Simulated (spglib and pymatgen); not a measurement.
Simulated powder pattern, Fe Kα, λ = 1.93735 Å (kinematic, ideal powder, no thermal factors, no anomalous dispersion; the 14 strongest lines at most, above 1 %, up to 2θ = 90°):

```
2θ (°)  I/Imax (%)
------  ----------
30.77           21
31.84          9.7
44.08           52
44.87          100
55.40          9.5
64.10           18
66.54          8.3
72.78          4.5
73.36          4.5
75.09          4.2
81.63           39
83.31           19
```

Problem. To which candidate does the pattern belong?
A. YbGa, P4/mmm (No. 123), a = b = 3.6508 Å, c = 3.5314 Å, α = β = γ = 90.00°
B. YbGa5, I4/mmm (No. 139), a = b = 4.3208 Å, c = 26.1125 Å, α = β = γ = 90.00°
C. Yb2Ga, Pnma (No. 62), a = 6.9505 Å, b = 5.0741 Å, c = 9.4597 Å, α = β = γ = 90.00°
D. Yb3Ga8, Immm (No. 71), a = 4.1956 Å, b = 4.3136 Å, c = 25.9461 Å, α = β = γ = 90.00°

Solution. A, YbGa, P4/mmm (No. 123), a = b = 3.6508 Å, c = 3.5314 Å, α = β = γ = 90.00°

Other candidates: Yb3Ga8, DFT-relaxed, Materials Project mp-1101830; YbGa5, DFT-relaxed, Materials Project mp-570425; Yb2Ga, DFT-relaxed, Materials Project mp-1102309.

The structure is the DFT-relaxed one (GGA, GGA+U or r2SCAN) of Materials Project entry mp-396. (spglib and pymatgen; tolerance 0.01 Å.)
